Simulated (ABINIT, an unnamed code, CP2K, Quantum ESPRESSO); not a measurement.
Code comparison for LaCO (P1, 6 atoms in the cell)

Self-consistent single point, at a second geometry (lattice scaled by 0.98). First geometry:

```
LaCO
1.0
    3.54557    -2.00557     0.00000
    3.54557     2.00557     0.00000
   -0.68026     0.00000     7.33580
La C O
2 2 2
Direct
  0.29923   0.31601   0.28671
  0.69129   0.68242   0.70034
  0.00875   0.07701   0.93024
  0.97652   0.94698   0.07711
  0.68846   0.63370   0.37537
  0.33576   0.34388   0.63024
```

Shared settings, as the unnamed code writes them: kpoints.mp_grid.grid = 6 6 3; scf.occupations.method = fixed. Potentials and cutoffs stand in the table.

```json
[
 {"code": "CP2K", "model": "LDA (Pade form), GPW, DZVP-MOLOPT-SR-GTH basis, GTH-PADE potentials (GTH_POTENTIALS)", "ΔF from the first geometry (meV/atom)": "-12.3", "pressure (GPa)": "2.23", "largest force (eV/Å)": "1.349", "gap on the mesh (eV)": "2.724", "cutoff": "grid 500 Ry"},
 {"code": "ABINIT", "model": "LDA (PW92), PAW (JTH v2.0 LDA PAW)", "ΔF from the first geometry (meV/atom)": "-13.9", "pressure (GPa)": "1.64", "largest force (eV/Å)": "1.249", "gap on the mesh (eV)": "2.698", "cutoff": "26 Ha"},
 {"code": "unnamed code", "model": "LDA (PW92), PAW files made with PBE", "ΔF from the first geometry (meV/atom)": "-18.9", "pressure (GPa)": "0.69", "largest force (eV/Å)": "1.169", "gap on the mesh (eV)": "2.706", "cutoff": "default"},
 {"code": "Quantum ESPRESSO", "model": "LDA (PZ), GBRV 1.5 ultrasoft (LDA) pseudopotentials", "ΔF from the first geometry (meV/atom)": "-16.0", "pressure (GPa)": "1.38", "largest force (eV/Å)": "1.212", "gap on the mesh (eV)": "2.727", "cutoff": "40 Ry"}
]
```

Size of the force on each atom (eV/Å): Sizes of forces hide their directions.

```tsv
code	La1	La2	C3	C4	O5	O6
CP2K	1.262	1.262	0.858	0.845	1.349	1.041
ABINIT	1.180	1.155	0.847	0.818	1.249	0.991
unnamed code	1.084	1.043	0.922	0.891	1.169	0.964
Quantum ESPRESSO	1.130	1.097	0.780	0.743	1.212	0.981
```

Gaps are read on the mesh.

The spread over the programs that give each value: ΔF from the first geometry within 6.6 meV/atom; pressure within 1.54 GPa; largest force within 0.180 eV/Å; gap on the mesh within 0.029 eV.

CP2K uses small atom-centred bases, whose incompleteness enters pressures, forces and empty levels differently from a plane-wave cutoff. The unnamed code's pressure is given at a fixed set of plane waves, as the other plane-wave codes print theirs; with its correction for the finite basis it is 0.98 GPa (the shift of 0.30 GPa shows how far the cutoff is from converged). The same LDA comes in different parametrisations, which differ slightly. In the force vectors, CP2K (by 0.170) lies more than 0.08 eV/Å from the median of the plane-wave programs.

The starting cell comes from a database of computed structures (which also holds hypothetical and non-ambient phases and stackings), without a prior relaxation at this level. Its atoms were displaced at random from the sites of space group no. 12. For this run, on top of that: lattice scaled by 0.98.

Keys are those of the unnamed code.
